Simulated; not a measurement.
Time series of an NVE run of Al (fcc), cell Al108, begun in the crystal structure [in the run: it stayed crystalline; density 2.62 g/cm³, volume +3 % from the start crystal's]. Level of theory: PBE (plane waves, PAW). Free energies are counted from the first row's. On the run's last frame a denser k-mesh moved the forces by 0.033 eV/Å rms, the static pressure by 0.14 GPa and the free energy by -4 meV/atom, which is about how far such values are converged.

```tsv
t (fs)	F − F0 (eV)	E_kin (eV)	P (GPa)
0.0	0.000	7.151	-0.14
72.0	0.841	6.310	0.12
144.0	0.360	6.791	-0.05
216.0	0.502	6.649	0.03
288.0	0.874	6.277	0.10
360.0	0.357	6.794	-0.10
432.0	0.486	6.664	-0.02
504.0	0.468	6.683	-0.01
576.0	1.211	5.941	0.13
648.0	0.690	6.460	0.04
720.0	0.590	6.561	-0.02
792.0	0.897	6.253	0.07
864.0	-0.243	7.392	-0.19
936.0	0.425	6.724	-0.04
1008.0	0.709	6.443	0.03
1080.0	0.781	6.369	0.08
1152.0	0.410	6.741	0.00
1224.0	1.439	5.713	0.25
1296.0	-0.053	7.203	-0.16
1368.0	0.945	6.205	0.11
1440.0	-0.218	7.367	-0.24
1512.0	0.324	6.827	-0.08
1584.0	1.059	6.092	0.14
1656.0	0.456	6.695	0.00
1728.0	1.215	5.935	0.16
1800.0	-0.007	7.156	-0.08
1872.0	-0.188	7.337	-0.21
1944.0	0.606	6.543	0.05
2016.0	0.565	6.584	-0.03
2088.0	0.796	6.354	0.07
2160.0	0.688	6.462	0.07
2232.0	0.263	6.887	-0.05
2304.0	0.288	6.861	-0.05
2376.0	0.503	6.647	0.02
```

Question: Estimate the mean temperature and pressure of the run and judge its energy conservation.

Answer: With 3N − 3 = 321 degrees of freedom, T = 2⟨E_kin⟩/((3N − 3)k_B) = 481 ± 1 K over all steps; mean pressure -0.01 GPa; F + E_kin drifts by -0.01 meV/atom per ps, negligible against the kinetic energy of 62 meV/atom.
